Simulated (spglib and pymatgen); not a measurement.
K₃SbO₄ in P2/c

Space group P2/c (No. 13); a = 6.5598 Å, b = 7.3582 Å, c = 5.6683 Å, α = γ = 90.00°, β = 108.49°

| atom | site | symmetry | x | y | z |
|---|---|---|---|---|---|
| K | 2e | 2 | 0.0000 | 0.6205 | 0.2500 |
| K | 2f | 2 | 0.5000 | 0.3909 | 0.2500 |
| K | 2e | 2 | 0.0000 | 0.1074 | 0.2500 |
| Sb | 2f | 2 | 0.5000 | 0.1135 | 0.7500 |
| O | 4g | 1 | 0.3323 | 0.0875 | 0.0066 |
| O | 4g | 1 | 0.2920 | 0.7039 | 0.0697 |

### Question
How many optical modes are there at Γ, of which symmetry, and which show in IR and Raman spectra?

### Answer
Point group 2/m, 16 atoms in the primitive cell, 48 modes. Γ = 10Ag + 14Bg + 10Au + 14Bu. Acoustic: Au + 2Bu. IR active: 9Au + 12Bu. Raman active: 10Ag + 14Bg. Silent: none. (Labels as in phonopy's character tables, standard setting.)

### Question
State what symmetry allows for the dielectric, piezoelectric and elastic tensors.

### Answer
| Property | Result |
|---|---|
| Point group | 2/m |
| Centre of inversion | yes |
| Chiral (Sohncke) group | no |
| Spontaneous polarisation | forbidden |
| Dielectric tensor | 4 independent; non-zero ε11, ε22, ε33, ε13 |
| Piezoelectric tensor | all zero |
| Elastic tensor | 13 independent; non-zero C11, C12, C13, C15, C22, C23, C25, C33, C35, C44, C46, C55, C66 |

(Cartesian frame: b along y, a along x; Voigt indices.)

Structure: Materials Project mp-10543, relaxed with DFT. Analysis: spglib and pymatgen, 0.01 Å.
